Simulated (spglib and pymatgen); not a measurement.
Simulated powder pattern, Cu Kα1, λ = 1.54056 Å (kinematic, ideal powder, no thermal factors, no anomalous dispersion; the 14 strongest lines at most, above 1 %, up to 2θ = 90°):

| 2θ (°) | I/Imax (%) |
|---|---|
| 20.89 | 100 |
| 23.19 | 50 |
| 24.62 | 43 |
| 24.70 | 67 |
| 28.46 | 76 |
| 28.48 | 39 |
| 30.04 | 57 |
| 31.72 | 58 |
| 32.48 | 24 |
| 34.12 | 50 |
| 35.05 | 38 |
| 37.80 | 31 |
| 38.03 | 30 |
| 55.70 | 28 |

### Question
To which candidate does the pattern belong?
A) Cs3NiCl5, I4/mcm (No. 140), a = b = 9.2681 Å, c = 15.0885 Å, α = β = γ = 90.00°
B) Cs3ZnCl5, I4/mcm (No. 140), a = b = 9.2634 Å, c = 14.5037 Å, α = β = γ = 90.00°
C) Cs2BeCl4, Pnma (No. 62), a = 9.7088 Å, b = 7.2036 Å, c = 12.5265 Å, α = β = γ = 90.00°
D) CsPdCl3, Ibam (No. 72), a = 10.6335 Å, b = 13.8006 Å, c = 8.6750 Å, α = β = γ = 90.00°

### Answer
C, Cs2BeCl4, Pnma (No. 62), a = 9.7088 Å, b = 7.2036 Å, c = 12.5265 Å, α = β = γ = 90.00°

Other candidates: CsPdCl3, DFT-relaxed, Materials Project mp-29882; Cs3NiCl5, DFT-relaxed, Materials Project mp-1189297; Cs3ZnCl5, DFT-relaxed, Materials Project mp-570262.

The structure is the DFT-relaxed one (GGA, GGA+U or r2SCAN) of Materials Project entry mp-1193604. (spglib and pymatgen; tolerance 0.01 Å.)
